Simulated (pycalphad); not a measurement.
CALPHAD calculation (pycalphad, COST 507 light-alloy database (1999)), 1 atm. No gas phase is included, though pure Mg would boil below 1650 K. The database dates from 1999; later assessments differ in places, in temperatures and in the compounds included. The system is extrapolated from its subsystems; higher-order compounds may be missing. Amounts are mole fractions of atoms.

Task: Give the equilibrium state of Cu-15Cr-74.49Mg (wt.%) at 600 K.

Result: 
```
T = 600.00 K, P = 101325 Pa, N = 1 mol of atoms
G = -23502 J/mol, H = 6652 J/mol, S = 50.26 J/(mol K)  (SER reference)
chemical potentials (J/mol): Cu -50368, Cr -17051, Mg -22659
phase             fraction      x(Cu)      x(Cr)      x(Mg)
HCP_A3              0.7771   5.51e-05   2.72e-05     0.9999
CUMG2               0.1409     0.3333       none     0.6667
BCC_A2              0.0820      1e-14     1.0000   4.59e-05
```

Task: Give the equilibrium state of Cu-15Cr-74.49Mg (wt.%) at 1650 K.

Result: 
```
T = 1650.00 K, P = 101325 Pa, N = 1 mol of atoms
G = -103911 J/mol, H = 49455 J/mol, S = 92.95 J/(mol K)  (SER reference)
chemical potentials (J/mol): Cu -157949, Cr -79335, Mg -103309
phase             fraction      x(Cu)      x(Cr)      x(Mg)
LIQUID              0.9197     0.0511     0.0019     0.9470
BCC_A2              0.0803   3.79e-09     1.0000   3.92e-05
```

Database names, with the compositions (at.%) that they take in these runs: CUMG2: Mg 67 Cu 33. BCC_A2 is bcc; HCP_A3 is hcp. An entry "none" or "no" means that the model of the phase leaves that element out.
